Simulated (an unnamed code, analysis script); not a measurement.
CrPdO2: E(q) by the generalised Bloch theorem. The structure is trigonal, space group R-3m (No. 166). Conventional cell: a = 2.944 Å, b = 2.944 Å, c = 18.058 Å, α = 90.00°, β = 90.00°, γ = 120.00°. Nearest to Cr lie 6 O at 1.97 Å. Nearest to Pd lie 2 O at 2.01 Å. O has 3 Cr at 1.97 Å and 1 Pd at 2.01 Å nearest. Farther neighbours and most contacts between anions are not listed. The calculation used PBE, PAW set soft_2; spin spirals by the generalised Bloch theorem, no spin–orbit coupling (and 2 further levels or steps) in the unnamed code and analysis script 1, with cutoff 420 eV, 16×16×16 k-mesh, Fermi-Dirac occupations, smearing width 0.05 eV, cone angle 90 °, wavevectors 8, starting moments 2.31 0 0 0 μB in one of its runs. The lowest point of the path is q = (0.875, 0.125, 0.5), -60.7 meV a magnetic atom from q = 0. The highest point is 0 meV a magnetic atom. The state at q = (0.875, 0.125, 0.5) lies 60.7 meV a magnetic atom below the ferromagnetic start, so that start is not the lowest state. The moments change by at most 4 % from their size at q = 0, so they are nearly rigid. No spin model is given, since the independent points are too few for the number of shells that the script fitted. Without a U, semilocal functionals delocalise the d or f electrons of such compounds, which shrinks moments, overestimates superexchange, narrows or closes the gap and can change the order.

Wall times in the study that this comes from, which may hold more runs than are used here (unnamed code, CrPdO2, 4 atoms, cutoff 420 eV), on shared hosts:

| run | level | k-mesh | hardware | runs | wall time |
| --- | --- | --- | --- | --- | --- |
| SCF | PBE, spin-polarised | 10×10×10 | 1 thread of Arm Neoverse V2 | 1 | 20 s |
| SCF, from a saved state | PBE, spin-polarised | 15×15×15 | 4 threads of Arm Neoverse V2 | 1 | 9.3 s |
| SCF, from a saved state | PBE, spin spiral | 16×16×16 | 1 thread of Arm Neoverse V2 | 7 | 3.9 to 37 min each |
| SCF, from a saved state | PBE, spin spiral | 16×16×16 | 2 threads of Arm Neoverse V2 | 1 | 15 min |

Each time is that of one step. Some steps read the files of earlier runs, which need not all be listed here.

[Hosts, paths, dates, database ids (printed as entryN), source tags and the programs' standing remarks are cut or masked in the printed files.]
